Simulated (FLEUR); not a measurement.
Input and output of a self-consistent single point for GaN (P6_3mc, 4 atoms in the cell) (FLEUR).

Computed with PBE, all-electron FLAPW (FLEUR), scalar-relativistic valence run with FLEUR.

The change in words: lattice scaled by 0.98. Reference geometry:
```
GaN
1.0
    3.12037     0.00000     0.00000
   -1.56018     2.70232     0.00000
    0.00000     0.00000     5.08072
Ga N
2 2
Cartesian
  1.56019   0.90077   2.53569
  0.00000   1.80155   5.07605
  1.56019   0.90077   4.45031
  0.00000   1.80155   1.90995
```

Reference input (self-consistent single point, DFT, PBE, all-electron FLAPW (FLEUR), scalar-relativistic valence): Kmax = 4.8 1/bohr; GmaxXC = 14.4 1/bohr; xcFunctional = pbe; jspins = 1; l_soc = F; mode = hist; fermiSmearingEnergy = 0.0001 Htr; mesh (inpgen div1-3) = 10 10 5; inpgen gamma flag = true; Gmax = 14.4 1/bohr; numbands = 0; maxIterBroyd = 40. This run's input differs from it in these lines:

```diff
@@ -3,5 +3,5 @@
 &input film=f /
-3.1203680247 -0.0000000057 0.0000000000
--1.5601840074 2.7023179814 0.0000000000
-0.0000000000 0.0000000000 5.0807240000
+3.0579610521 -0.0000002621 0.0000000000
+-1.5289802991 2.6482720859 0.0000000000
+0.0000000000 0.0000000000 4.9791100000
 1.8897261246
@@ -45,5 +45,5 @@
          <bravaisMatrix>
-            <row-1>    5.8966409746420876    -0.0000000107714389     0.0000000000000000</row-1>
-            <row-2>   -2.9483204779668997     5.1066408864279165     0.0000000000000000</row-2>
-            <row-3>    0.0000000000000000     0.0000000000000000     9.6011768746822099</row-3>
+            <row-1>    5.7787088881626714    -0.0000004952972173     0.0000000000000000</row-1>
+            <row-2>   -2.8893540152079917     5.0045089457741652     0.0000000000000000</row-2>
+            <row-3>    0.0000000000000000     0.0000000000000000     9.4091542442571061</row-3>
          </bravaisMatrix>
```

Log, with long lists cut:

```
 Iteration:     1   Distance:      29.23133543 me/bohr^3
 Iteration:     2   Distance:      25.56282259 me/bohr^3
 Iteration:     3   Distance:      10.50639595 me/bohr^3
 Iteration:     4   Distance:       5.72619607 me/bohr^3
 Iteration:     5   Distance:       4.33170097 me/bohr^3
   [... 7 lines left out ...]
 Iteration:    13   Distance:       0.00013459 me/bohr^3
 Iteration:    14   Distance:       0.00014521 me/bohr^3
 Iteration:    15   Distance:       0.00001051 me/bohr^3
 Iteration:    16   Distance:       0.00000143 me/bohr^3
 Reset of history
 Run finished successfully
 Stop message:
   Structural relaxation: new displacements generated

[file out, last iteration]
             iter=     17
[...]
          total density-effective poten   -6.3494777075E+03
          total charge density-energy d   -1.6547517142E+02
 Updated energy parameters for spin:           1
[...]
 fermi energy and band-weighting factors:

[...]
FERMIE:
          first approx. to ef    (T=0)  :   0.329931 htr   (energy of the highest occ. eigenvalue)
          number of occ. states  (T=0)  :        756
          first approx. to seigv (T=0)  :  -1.650971 htr
          sum of weights of occ. states :  18.000000
          sum of semicore charge        :   0.000000 e
FERHIS:  Fermi-Energy by histogram:
          bandgap                     :   0.100035 htr
   [... lines left out ...]
          charge neutrality (T=0)     :   0.000000    (zero if the highest occ. eigenvalue is "entirely" occupied)
 Direct bandgap for spin            1 :   0.10003468372636892       Htr
 ---->    free energy=                     -3997.7884626343 htr
   [... lines left out ...]
      extrapolation for T->0
 ---->    total electron energy=           -3997.7884626343 htr
 ***** TOTAL FORCES ON ATOMS *****
 TOTAL FORCE FOR ATOM TYPE=  1  X= -2.889   Y=  1.668   Z=  4.696
                       FX_TOT= 0.000000 FY_TOT= 0.000000 FZ_TOT= 0.000767
 TOTAL FORCE FOR ATOM TYPE=  2  X= -2.889   Y=  1.668   Z= -1.167
                       FX_TOT= 0.000000 FY_TOT= 0.000000 FZ_TOT=-0.000736
```

The run converged in 16 iterations. FLEUR gives forces in its relaxation mode, with a further iteration, so its stop message speaks of a relaxation. Against the reference run the free energy rises by 113 meV/atom and the gap on the mesh goes from 2.303 to 2.722 eV.

The starting cell comes from a database of computed structures (which also holds hypothetical and non-ambient phases and stackings), without a prior relaxation at this level. Its lattice was rescaled by a random factor within 2.5 % of one. For this run, on top of that: lattice scaled by 0.98. Values depend on the basis (sphere radii, cutoffs, local orbitals), which need not be converged.

Cost on one core of a shared machine: roughly 4 min.
